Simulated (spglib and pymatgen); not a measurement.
```yaml
crystal:
  lattice:
    - [2.19313, 1.26621, 14.39600]
    - [-2.19313, 1.26621, 14.39600]
    - [0.00000, -2.53241, 14.39600]
  atoms:
    - { symbol: Sb, position: [0.42491, 0.42491, 0.42491] }
    - { symbol: Sb, position: [0.57509, 0.57509, 0.57509] }
    - { symbol: Te, position: [0.28702, 0.28702, 0.28702] }
    - { symbol: Te, position: [0.71298, 0.71298, 0.71298] }
    - { symbol: Te, position: [0.87052, 0.87052, 0.87052] }
    - { symbol: Te, position: [0.12948, 0.12948, 0.12948] }
    - { symbol: Pb, position: [0.00000, 0.00000, 0.00000] }
```

Convert this structure to an XYZ file.


```xyz
7
Lattice="2.1931 1.2662 14.3960 -2.1931 1.2662 14.3960 0.0000 -2.5324 14.3960" Properties=species:S:1:pos:R:3 pbc="T T T"
Sb     0.0000     0.0000    18.3511
Sb     0.0000     0.0000    24.8369
Te     0.0000     0.0000    12.3958
Te     0.0000     0.0000    30.7922
Te     0.0000     0.0000    37.5959
Te     0.0000     0.0000     5.5921
Pb     2.1931     1.2662    14.3960
```

Coordinates from mp-31507 of the Materials Project (computed, not measured). Worked out with spglib and pymatgen to 0.01 Å.
